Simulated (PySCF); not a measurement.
Gas-phase reaction: NO + 2 SiCl ⇌ SiOCl2 + SiN

Method: PySCF energies (xtb for GFN2) plus ideal-gas RRHO corrections (1 bar). † marks an energy on the PBE0/def2-TZVP geometry and frequencies; other levels use their own. 6-31G* has spherical d functions here. Open shells (unrestricted): NO (multiplicity 2, electronic degeneracy 4), SiCl (multiplicity 2, electronic degeneracy 4), SiN (multiplicity 2); the rest are closed-shell singlets. GFN2 has no spin-polarisation term. Spin-orbit splitting is ignored; it lowers the true energy and changes the entropy of NO, SiCl. B3LYP is the form with VWN-RPA correlation. SiOCl2: computed as isolated molecules; such fragments, hydroxides, amides, oligomers or adducts are transient or little studied in the gas. The harmonic model lacks anharmonicity and excited electronic states, which grow with temperature; levels with a mode under 35 cm⁻¹ are left out.

```json
[
 {"level": "B3LYP/6-31G*", "ΔE electronic, kJ": "-281", "ΔH°(298 K), kJ": "-277", "ΔS°(298 K), J/K": "-170", "ΔG°(600 K), kJ": "-175"},
 {"level": "B3LYP/def2-TZVP†", "ΔE electronic, kJ": "-324", "ΔH°(298 K), kJ": "-320", "ΔS°(298 K), J/K": "-170", "ΔG°(600 K), kJ": "-218"},
 {"level": "BLYP/def2-TZVP†", "ΔE electronic, kJ": "-334", "ΔH°(298 K), kJ": "-330", "ΔS°(298 K), J/K": "-170", "ΔG°(600 K), kJ": "-228"},
 {"level": "GFN2-xTB", "ΔE electronic, kJ": "-712", "ΔH°(298 K), kJ": "-705", "ΔS°(298 K), J/K": "-171", "ΔG°(600 K), kJ": "-602"},
 {"level": "PBE/def2-TZVP†", "ΔE electronic, kJ": "-340", "ΔH°(298 K), kJ": "-336", "ΔS°(298 K), J/K": "-170", "ΔG°(600 K), kJ": "-234"},
 {"level": "PBE0/def2-TZVP", "ΔE electronic, kJ": "-318", "ΔH°(298 K), kJ": "-314", "ΔS°(298 K), J/K": "-170", "ΔG°(600 K), kJ": "-212"},
 {"level": "r2SCAN/def2-TZVP†", "ΔE electronic, kJ": "-368", "ΔH°(298 K), kJ": "-364", "ΔS°(298 K), J/K": "-170", "ΔG°(600 K), kJ": "-262"},
 {"level": "LDA/def2-TZVP†", "ΔE electronic, kJ": "-407", "ΔH°(298 K), kJ": "-403", "ΔS°(298 K), J/K": "-170", "ΔG°(600 K), kJ": "-301"}
]
```
ΔH° is lowest at GFN2-xTB and highest at B3LYP/6-31G*. No reference value is set beside these.
